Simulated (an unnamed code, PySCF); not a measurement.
Potential energy curve for HF, singlet.

UCCSD(T) = CCSD(T) on UHF/cc-pVTZ, frozen core (unnamed code); RKS-BP86/6-31G* = restricted BP86/6-31G*, spherical d (PySCF); UCCSD = unnamed code with CCSD on UHF/cc-pVTZ, frozen core; NEVPT2 = SC NEVPT2 on CASSCF(8,5)/cc-pVTZ, frozen core run with the unnamed code.

Energies are in kJ/mol, each relative to the lowest point of its own curve near equilibrium.

```
R / Å    UCCSD(T)  RKS-BP86/6-31G*       UCCSD  NEVPT2
-----  ----------  ---------------  ----------  ------
0.74        148.7            176.9       146.7   153.3
0.79         66.6             86.8        65.1    69.5
0.83         28.1       (withheld)        27.0    29.9
0.86         11.2             20.9        10.5    12.3
0.89   (withheld)              7.8         2.0     2.8
0.92          0.0              1.2         0.0     0.0
0.95          2.9              0.0  (withheld)     2.6
0.97          7.3              1.6         7.9     6.8
1.02         24.6             12.5        25.9    24.0
1.08         54.2       (withheld)        56.3    53.9
1.15         95.8             68.4        98.9    96.5
1.24        154.2            118.0       158.8   156.9
1.39        253.8       (withheld)       259.8   258.3
1.49        315.1       (withheld)       322.9   320.5
1.64        394.5            334.2       405.9   401.0
1.86        485.1            427.3       493.8   486.6
2.03        530.3            485.4       531.1   528.3
2.27        558.8            549.4       553.5   561.6
2.47        566.9                —       560.1   575.2
2.76        570.8                —       563.6   584.0
3.22        572.3                —       565.0   587.8
3.61        572.6                —       565.3   588.6
```

Complete the blanks.


- 0.83, RKS-BP86/6-31G*: 42.3
- 0.89, UCCSD(T): 2.3
- 0.95, UCCSD: 3.3
- 1.08, RKS-BP86/6-31G*: 34.7
- 1.39, RKS-BP86/6-31G*: 203.9
- 1.49, RKS-BP86/6-31G*: 258.8

Dashes: no converged value, or the column stops at the first point that the program doubted or that broke a chosen test of continuity, which isn't proof of a fault.

The unrestricted determinant behind UCCSD(T), UCCSD is spin-contaminated at 1.39 to 3.61 Å (<S²> up to 1.0, against 0.00 for a pure singlet). The restricted form behind RKS-BP86/6-31G* keeps the bonding electrons paired and can't separate into open-shell fragments.
